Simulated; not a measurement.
Species: CH$_{5}$BSi, SMILES `BC=[SiH2]` (charge 0, multiplicity 1).

**Question.** Give a relaxed geometry from B3LYP-D3(BJ)/def2-TZVP.

**Answer.** One answer among several that fit: the end point of this relaxation, one of several conformers (outside a Z-matrix the atoms follow the SMILES, hydrogens last).
Bonded distances (Å): B1–C2 1.512, B1–H4 1.195, B1–H5 1.198, C2–Si3 1.717, C2–H6 1.085, Si3–H7 1.480, Si3–H8 1.472. Bond angles (°): C2–B1–H4 121.8, C2–B1–H5 119.9, H4–B1–H5 118.3, B1–C2–Si3 117.1, B1–C2–H6 122.5, Si3–C2–H6 120.4, C2–Si3–H7 125.4, C2–Si3–H8 121.5, H7–Si3–H8 113.1.
